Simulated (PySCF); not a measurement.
Gas-phase reaction: 2 PO + H2O2 ⇌ 2 HPO2

Computed with PySCF (xtb for GFN2) and rigid-rotor harmonic-oscillator thermochemistry at 1 bar. S°(298 K) at PBE0/def2-TZVP differs from the NASA 1993 table for H2O2 (-8 J/mol/K); whether the harmonic model or the table's entry is off was not settled. † marks an energy on the PBE0/def2-TZVP geometry and frequencies; other levels use their own. 6-31G* has spherical d functions here. Open shells (unrestricted): PO (multiplicity 2, electronic degeneracy 4); the rest are closed-shell singlets. GFN2 has no spin-polarisation term. Spin-orbit splitting is ignored; it lowers the true energy and changes the entropy of PO. B3LYP is the form with VWN-RPA correlation. No R ln 2 is added for the mirror-image form of H2O2. HPO2: computed as isolated molecules; such fragments, hydroxides, amides, oligomers or adducts are transient or little studied in the gas. The harmonic model lacks anharmonicity and excited electronic states, which grow with temperature; levels with a mode under 35 cm⁻¹ are left out. Internal rotation in H2O2, HPO2 is treated as a harmonic vibration of one conformer, which makes the entropy rough. Warning, point group unlike the PBE0 one: H2O2 (GFN2-xTB).

ΔH° and ΔS° at 298 K: B3LYP/6-31G* -657 kJ, -151 J/K; GFN2-xTB -695 kJ, -153 J/K; HF/def2-TZVP† -669 kJ, -151 J/K; PBE/def2-SVP -669 kJ, -151 J/K.

With the heat capacities included, give log10 K (1 bar) at 500, 600, 1600, 1800, 2000 K from B3LYP/6-31G*, GFN2-xTB, HF/def2-TZVP†, PBE/def2-SVP.


```csv
T (K),B3LYP/6-31G*,GFN2-xTB,HF/def2-TZVP†,PBE/def2-SVP
500,60.7,64.6,62.0,62.0
600,49.3,52.5,50.4,50.4
1600,13.8,15.0,14.2,14.2
1800,11.4,12.5,11.8,11.8
2000,9.5,10.5,9.9,9.9
```
